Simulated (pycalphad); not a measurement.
Computed with pycalphad from the COST 507 light-alloy database (1999), at 1 atm. The data set is of 1999 and partly superseded. Phase fractions are per mole of atoms. Kinetics are ignored, which matters at the lower temperatures.

Task: Give the equilibrium state of W-9.53Al (at.%) at 2225 K.

Result: bcc, fraction 0.967, with 7.4 Al at.%; liquid, fraction 0.033, with 72.2 Al at.%.

Task: Give the equilibrium state of W-9.53Al (at.%) at 650 K.

Result: bcc, fraction 0.926, with 3.9 Al at.%; AL4W, fraction 0.074, with 80.0 Al at.%.

Database names, with the compositions (at.%) that they take in these runs: AL4W: Al 80 W 20.
